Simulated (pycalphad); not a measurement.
Source of the numbers: pycalphad with the COST 507 light-alloy database (1999); pressure 1 atm. No gas phase is included, though pure Mg would boil below 1377 °C. The data set is of 1999 and partly superseded. Diffusion is slow at the low end, where real alloys seldom reach equilibrium.

## Al-3.548Mg-25.26Mn (wt.%): equilibrium cooling sequence

```
T (°C)                 phases above                phases below
-------  --------------------------  --------------------------
938.5                        LIQUID            AL11MN4 + LIQUID
887.2              AL11MN4 + LIQUID    AL11MN4 + AL4MN + LIQUID
874.7      AL11MN4 + AL4MN + LIQUID              AL4MN + LIQUID
653.9                AL4MN + LIQUID      AL4MN + AL6MN + LIQUID
461 ± 3      AL4MN + AL6MN + LIQUID  AL4MN + AL6MN + ALMG_GAMMA
219.3    AL4MN + AL6MN + ALMG_GAMMA      AL4MN + AL6MN + HCP_A3
107.8        AL4MN + AL6MN + HCP_A3    AL11MN4 + AL6MN + HCP_A3
```

Changes were sought between steps of 25 K, so a narrower field can be missed.

Database names, with the compositions (at.%) that they take in these runs: AL11MN4: Al 73 Mn 27; AL4MN: Al 80 Mn 20; AL6MN: Al 86 Mn 14; ALMG_GAMMA: Mg 53-59 Al 41-47. HCP_A3 is hcp.
